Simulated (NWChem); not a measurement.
# C$_{3}$H$_{4}$ClF; SMILES FC1(Cl)CC1

```xyz
9

F      1.5008    -0.4631     0.0000
C      0.1739    -0.2431     0.0000
Cl    -0.1871     1.4755     0.0000
C     -0.6826    -1.1819    -0.7607
C     -0.6826    -1.1819     0.7607
H     -1.5552    -0.7803    -1.2805
H     -0.1659    -2.0004    -1.2692
H     -1.5552    -0.7803     1.2805
H     -0.1659    -2.0004     1.2692
```
Atoms are numbered in this order, from 1.

Results from NWChem. Geometry optimised at PBE0/def2-SVP; all other runs use it. 

```
quantity                                                               level  value
-------------------------------------------------------  -------------------  -----
anisotropy (bohr³), static                                    PBE0/def2-SVPD   11.8
cavity-dispersion-structure term (kcal/mol) in n-hexane   PBE0/def2-SVP, SMD   -2.4
−ε(HOMO) (eV)                                                  PBE0/def2-SVP   7.88
vertical, lowest state with f > 0.02, singlet (eV)       PBE0/def2-SVPD, TDA    ___
dipole (D)                                                     PBE0/def2-SVP    ___
highest harmonic frequency (cm⁻¹)                              PBE0/def2-SVP    ___
```

**Question.** Some entries are withheld; supply them.

**Answer.** 
- vertical, lowest state with f > 0.02, singlet (eV), value: 7.80
- dipole (D), value: 2.03
- highest harmonic frequency (cm⁻¹), value: 3273
